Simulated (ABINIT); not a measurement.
```yaml
crystal:
  lattice:
    - [0.00000, 2.33160, 2.33160]
    - [2.33160, 0.00000, 2.33160]
    - [2.33160, 2.33160, 0.00000]
  atoms:
    - { symbol: Hf, position: [0.01072, 0.01072, 0.98928] }
    - { symbol: C, position: [0.50000, 0.50000, 0.50000] }
```

Method: LDA (PW92), norm-conserving pseudopotentials (PseudoDojo nc-sr-04 LDA standard) (plane waves; ABINIT).

The set-up and first iterations of an ABINIT log for HfC (I4mm, 2 atoms in the cell):

```
 Symmetries : space group I4 m m (#107); Bravais tI (body-center tetrag.)

 -outvars: echo values of preprocessed input variables --------
            acell      6.2311458023E+00  6.2311458023E+00  6.2311458023E+00 Bohr
             ecut      4.10000000E+01 Hartree
              ixc           7
         kptrlatt        6    0    0      0    6    0      0    0    6
          kptrlen      3.73868748E+01
            natom           2
            nband           8
            ngfft          36      36      36
             nkpt          30
            nstep          50
             nsym           8
           ntypat           2
           occopt           3
            rprim      0.0000000000E+00  7.0710678120E-01  7.0710678120E-01
                       7.0710678120E-01 -0.0000000000E+00  7.0710678120E-01
                       7.0710678120E-01  7.0710678120E-01 -0.0000000000E+00
          spgroup         107
           tolvrs      1.00000000E-11
   [... lines left out ...]
             xred      1.0721999952E-02  1.0721999952E-02  9.8927799567E-01
                       4.9999999781E-01  4.9999999781E-01  4.9999999781E-01
            znucl       72.00000    6.00000

== DATASET  1 ==================================================================

 Exchange-correlation functional for the present dataset will be:
  LDA: Perdew-Wang 92 LSD fit to Ceperley-Alder data - ixc=7
 Citation for XC functional:
  J.P.Perdew and Y.Wang, PRB 45, 13244 (1992)

 Real(R)+Recip(G) space primitive vectors, cartesian coordinates (Bohr,Bohr^-1):
 R(1)=  0.0000000  4.4060855  4.4060855  G(1)= -0.1134794  0.1134794  0.1134794
 R(2)=  4.4060855  0.0000000  4.4060855  G(2)=  0.1134794 -0.1134794  0.1134794
 R(3)=  4.4060855  4.4060855  0.0000000  G(3)=  0.1134794  0.1134794 -0.1134794
 Unit cell volume ucvol=  1.7107586E+02 bohr^3
 Angles (23,13,12)=  6.00000000E+01  6.00000000E+01  6.00000000E+01 degrees

 getcut: wavevector=  0.0000  0.0000  0.0000  ngfft=  36  36  36
         ecut(hartree)=     41.000   => boxcut(ratio)=   2.00437

12 -1012 3 -1 1618                            pspcod,pspxc,lmax,lloc,mmax
     nproj     2     2     2     2

12 -1012 1 -1 1234                            pspcod,pspxc,lmax,lloc,mmax
     nproj     2     2     0     0

   4.20630958E+02                                ecore*ucvol(ha*bohr**3)

_setup2: Arith. and geom. avg. npw (full set) are    2145.764    2145.727
--- !BeginCycle
solver: {iscf: 7, nstep: 50, nline: 4, wfoptalg: 0, }
tolerances: {tolvrs: 1.00E-11, }
...

     iter   Etot(hartree)      deltaE(h)  residm     vres2
 ETOT  1  -62.399137150765    -6.240E+01 1.044E-01 5.896E+02
 ETOT  2  -62.445308194330    -4.617E-02 1.038E-02 5.445E+02
 ETOT  3  -62.551698398794    -1.064E-01 9.951E-03 4.598E+00
 ETOT  4  -62.553018250504    -1.320E-03 1.696E-03 3.704E-02
 ETOT  5  -62.553172283019    -1.540E-04 1.547E-03 1.329E-02
```

**Question.** Will this run converge, and how will it end?

**Answer.** The run ended unconverged after 50 iterations. It gives no final result for the task that was set. The log goes on:

```
   [... 41 lines left out ...]
 ETOT 47  -62.553485627394    -4.302E-07 9.475E-06 3.262E-04
 ETOT 48  -62.553486029072    -4.017E-07 4.747E-06 1.954E-04
 ETOT 49  -62.553486398643    -3.696E-07 7.997E-06 9.133E-05
 ETOT 50  -62.553486711024    -3.124E-07 3.931E-06 1.089E-04

 Cartesian components of stress tensor (hartree/bohr^3)
  sigma(1 1)=  5.28807100E-04  sigma(3 2)=  0.00000000E+00
  sigma(2 2)=  5.28807100E-04  sigma(3 1)=  0.00000000E+00
  sigma(3 3)=  4.85712868E-04  sigma(2 1)=  0.00000000E+00
 scprqt:  WARNING -
  nstep=   50 was not enough SCF cycles to converge;
  potential residual=  1.089E-04 exceeds tolvrs=  1.000E-11

 ----iterations are completed or convergence reached----

 reduced coordinates (array xred) for    2 atoms
       0.010721999952      0.010721999952      0.989277995672
       0.499999997812      0.499999997812      0.499999997812
 cartesian forces (eV/Angstrom) at end:
    1     -0.00000000000000    -0.00000000000000    -0.05717915211638
    2      0.00000000000000     0.00000000000000     0.05717915211638
 frms,max,avg= 3.3012399E-02 5.7179152E-02   0.000E+00  0.000E+00 -1.216E-03 e/A
 length scales=  6.231145802341  6.231145802341  6.231145802341 bohr
              =  3.297380342000  3.297380342000  3.297380342000 angstroms
 Fermi (or HOMO) energy (hartree) =   0.52157   Average Vxc (hartree)=  -0.47657
 Eigenvalues (hartree) for nkpt=  30  k points:
 prteigrs : prtvol=0 or 1, do not print more k-points.

--- !EnergyTerms
   [... lines left out ...]
internal            : -6.25534867110236E+01
'-kT*entropy'       : -2.17210542734204E-14
total_energy        : -6.25534867110236E+01
total_energy_eV     : -1.70216693867507E+03
band_energy         : -6.05636406865249E+00
...

-Cartesian components of stress tensor (GPa)         [Pressure= -1.5135E+01 GPa]
- sigma(1 1)=  1.55580394E+01  sigma(3 2)=  0.00000000E+00
- sigma(2 2)=  1.55580394E+01  sigma(3 1)=  0.00000000E+00
- sigma(3 3)=  1.42901635E+01  sigma(2 1)=  0.00000000E+00

 Calculation completed.
```

The starting cell has typed, rounded lattice constants, without a prior relaxation at this level. Its lattice was rescaled by up to half a per cent. One atom was moved a little off its site on purpose.

The run was DFT, LDA (PW92), plane waves, norm-conserving pseudopotentials (PseudoDojo nc-sr-04 LDA standard). Main settings of its input:

pseudos: [Hf.upf, C.upf]
ecut: 41 Ha
ixc: 7
occopt: 3
tsmear: 0.00367493 Ha
ngkpt: 6 6 6
nshiftk: 1
shiftk: 0 0 0
potentials: PseudoDojo nc-sr-04 LDA standard
nband: 8
kptopt: 1
nstep: 50
